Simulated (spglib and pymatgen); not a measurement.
# GdSnAu in P6₃mc

Space group P6₃mc (No. 186); a = 4.6978 Å, b = 4.6978 Å, c = 7.5158 Å, α = 90.00°, β = 90.00°, γ = 120.00°

| atom | site | symmetry | x | y | z |
|---|---|---|---|---|---|
| Gd | 2a | 3m. | 0.0000 | 0.0000 | 0.3995 |
| Sn | 2b | 3m. | 0.6667 | 0.3333 | 0.1234 |
| Au | 2b | 3m. | 0.3333 | 0.6667 | 0.2222 |

Q: What layers does a cut along (100) meet, and what is the surface unit cell?

A: Surface mesh 4.698 Å × 7.516 Å, angle 90.0°, area 35.31 Å². The stacking repeats (up to a lateral shift) every 4.068 Å. Layers (atoms within 0.1 Å grouped), per mesh:

```tsv
layer	height (Å)	atoms	gap to next (Å)
1	0.00	Au Sn	1.36
2	1.36	Sn Au	1.36
3	2.71	Gd2	1.36
```

The structure is the DFT-relaxed one (GGA, GGA+U or r2SCAN) of Materials Project entry mp-20434. Analysis: spglib and pymatgen, 0.01 Å.
